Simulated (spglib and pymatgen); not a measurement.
Space group P3₂21 (No. 154); a = b = 6.0801 Å, c = 15.2011 Å, α = β = 90.00°, γ = 120.00°

| atom | site | symmetry | x | y | z |
|---|---|---|---|---|---|
| Si | 3b | .2. | 0.2779 | 0.2779 | 0.5000 |
| Cu | 6c | 1 | 0.0911 | 0.6637 | 0.0904 |
| Pb | 3a | .2. | 0.4707 | 0.4707 | 0.0000 |
| S | 6c | 1 | 0.5215 | 0.0265 | 0.2783 |
| S | 6c | 1 | 0.0967 | 0.3271 | 0.1645 |

### Question
Do the factor-group analysis of the Γ-point phonons.

### Answer
Point group 32, 24 atoms in the primitive cell, 72 modes. Γ = 11A1 + 13A2 + 24E. Acoustic: A2 + E. IR active: 12A2 + 23E. Raman active: 11A1 + 23E. Silent: none. (Labels as in phonopy's character tables, standard setting.)

### Question
Can this crystal be polar, piezoelectric or chiral, and how many independent tensor components has it?

### Answer
* **Point group**: 32
* **Centre of inversion**: no
* **Chiral (Sohncke) group**: yes
* **Spontaneous polarisation**: forbidden
* **Dielectric tensor**: 2 independent; non-zero ε11, ε22, ε33
* **Piezoelectric tensor**: 2 independent; non-zero d11, d12, d14, d25, d26
* **Elastic tensor**: 6 independent; non-zero C11, C12, C13, C14, C22, C23, C24, C33, C44, C55, C56, C66

(Cartesian frame: a along x, b in the xy plane; Voigt indices.)

The structure is the DFT-relaxed one (GGA, GGA+U or r2SCAN) of Materials Project entry mp-555818. By spglib and pymatgen, symprec 0.01 Å.
